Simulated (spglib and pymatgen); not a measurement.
K2TiHF7: one structure

```yaml
crystal:
  lattice:
    - [6.18914, 0.00000, 0.00000]
    - [0.00000, 6.17260, 0.00000]
    - [-1.58970, 0.00000, 9.04724]
  atoms:
    - { symbol: K, position: [0.24350, 0.25000, 0.99590] }
    - { symbol: K, position: [0.75650, 0.75000, 0.00410] }
    - { symbol: K, position: [0.18130, 0.75000, 0.67340] }
    - { symbol: K, position: [0.81870, 0.25000, 0.32660] }
    - { symbol: Ti, position: [0.30270, 0.75000, 0.21440] }
    - { symbol: Ti, position: [0.69730, 0.25000, 0.78560] }
    - { symbol: H, position: [0.34420, 0.25000, 0.53320] }
    - { symbol: H, position: [0.65580, 0.75000, 0.46680] }
    - { symbol: F, position: [0.18400, 0.25000, 0.52320] }
    - { symbol: F, position: [0.81600, 0.75000, 0.47680] }
    - { symbol: F, position: [0.40620, 0.75000, 0.42430] }
    - { symbol: F, position: [0.59380, 0.25000, 0.57570] }
    - { symbol: F, position: [0.09130, 0.53470, 0.22140] }
    - { symbol: F, position: [0.90870, 0.46530, 0.77860] }
    - { symbol: F, position: [0.90870, 0.03470, 0.77860] }
    - { symbol: F, position: [0.09130, 0.96530, 0.22140] }
    - { symbol: F, position: [0.21830, 0.75000, 0.00570] }
    - { symbol: F, position: [0.78170, 0.25000, 0.99430] }
    - { symbol: F, position: [0.51260, 0.96650, 0.19160] }
    - { symbol: F, position: [0.48740, 0.03350, 0.80840] }
    - { symbol: F, position: [0.48740, 0.46650, 0.80840] }
    - { symbol: F, position: [0.51260, 0.53350, 0.19160] }
```

### Question
Write the same structure as an XYZ file.

### Answer

```xyz
22
Lattice="6.1891 0.0000 0.0000 0.0000 6.1726 0.0000 -1.5897 0.0000 9.0472" Properties=species:S:1:pos:R:3 pbc="T T T"
K     -0.0761     1.5432     9.0101
K      4.6756     4.6295     0.0371
K      0.0516     4.6295     6.0924
K      4.5479     1.5432     2.9548
Ti     1.5326     4.6295     1.9397
Ti     3.0668     1.5432     7.1075
H      1.2827     1.5432     4.8240
H      3.3168     4.6295     4.2233
F      0.3071     1.5432     4.7335
F      4.2924     4.6295     4.3137
F      1.8395     4.6295     3.8387
F      2.7599     1.5432     5.2085
F      0.2131     3.3005     2.0031
F      4.3863     2.8721     7.0442
F      4.3863     0.2142     7.0442
F      0.2131     5.9584     2.0031
F      1.3420     4.6295     0.0516
F      3.2574     1.5432     8.9957
F      2.8680     5.9658     1.7335
F      1.7315     0.2068     7.3138
F      1.7315     2.8795     7.3138
F      2.8680     3.2931     1.7335
```

The structure is the DFT-relaxed one (GGA, GGA+U or r2SCAN) of Materials Project entry mp-1191204. Analysis: spglib and pymatgen, 0.01 Å.
